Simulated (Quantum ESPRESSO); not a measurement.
```xyz
10
Lattice="0.0000 6.2021 6.2021 6.2021 0.0000 6.2021 6.2021 6.2021 0.0000" Properties=species:S:1:pos:R:3 pbc="T T T"
Cs     9.3031     9.3031     9.3031
Cs     3.1010     3.1010     3.1010
Na     6.2021     6.2021     6.2021
Sb     0.0000     0.0000     0.0000
I      3.0313     6.2021     6.2021
I      9.3728     6.2021     6.2021
I      6.2021     3.0313     6.2021
I      6.2021     9.3728     6.2021
I      6.2021     6.2021     3.0313
I      6.2021     6.2021     9.3728
```
The cell comes from the Materials Project (a computed structure). It is Cs2NaSbI6 in Fm-3m; whether this form has been observed was not checked. Stability against distortions was not tested.

A lattice sum over point charges, one formal value an element (Cs +1, Na +1, Sb +3, I -1), with no Sternheimer factor, costs far less than a self-consistent run. Taken along the main axis of each site's self-consistent tensor, it gives:

```json
[
 {"site": "I (atoms 5, 6, 7, 8, 9, 10)", "V along that axis, point charges (a.u.)": "0.028"}
]
```

Question: How do the values of PBE PAW (JTH datasets; density from pw.x of a modified build of Quantum ESPRESSO, gradients reconstructed from it by a script) compare?

Answer: 
```json
[
 {"site": "I", "Vzz, PAW (a.u.)": "4.307", "PAW over point charges": "150"}
]
```
  Cores are frozen. I had no test against all-electron runs. Spin–orbit coupling is left out, a limit on I.
